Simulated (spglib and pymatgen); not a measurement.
Simulated powder pattern, Fe Kα, λ = 1.93735 Å (kinematic, ideal powder, no thermal factors, no anomalous dispersion; the 14 strongest lines at most, above 1 %, up to 2θ = 90°):

| 2θ (°) | I/Imax (%) |
|---|---|
| 30.82 | 50 |
| 35.48 | 73 |
| 36.16 | 60 |
| 39.66 | 53 |
| 40.99 | 100 |
| 41.56 | 33 |
| 41.61 | 46 |
| 42.24 | 36 |
| 45.91 | 64 |
| 50.46 | 34 |
| 53.72 | 23 |
| 55.27 | 24 |
| 56.38 | 49 |
| 67.38 | 23 |

Question: Which structure gives this pattern?
(A) Tb2Si5Ni3, Ibam (No. 72), a = 9.5401 Å, b = 11.0716 Å, c = 5.6454 Å, α = β = γ = 90.00°
(B) Dy5Si3C, P6₃/mcm (No. 193), a = b = 8.4643 Å, c = 6.3824 Å, α = β = 90.00°, γ = 120.00°
(C) Dy2Si5Ni3, Ibam (No. 72), a = 9.5239 Å, b = 11.0360 Å, c = 5.6348 Å, α = β = γ = 90.00°
(D) Dy3Si2Ni, Pnma (No. 62), a = 11.2573 Å, b = 4.1010 Å, c = 11.2443 Å, α = β = γ = 90.00°

Answer: D, Dy3Si2Ni, Pnma (No. 62), a = 11.2573 Å, b = 4.1010 Å, c = 11.2443 Å, α = β = γ = 90.00°

Other candidates: Dy2Si5Ni3, DFT-relaxed, Materials Project mp-15205; Dy5Si3C, DFT-relaxed, Materials Project mp-1105665; Tb2Si5Ni3, DFT-relaxed, Materials Project mp-15204.

Structure: Materials Project mp-1192305, relaxed with DFT. (spglib and pymatgen; tolerance 0.01 Å.)
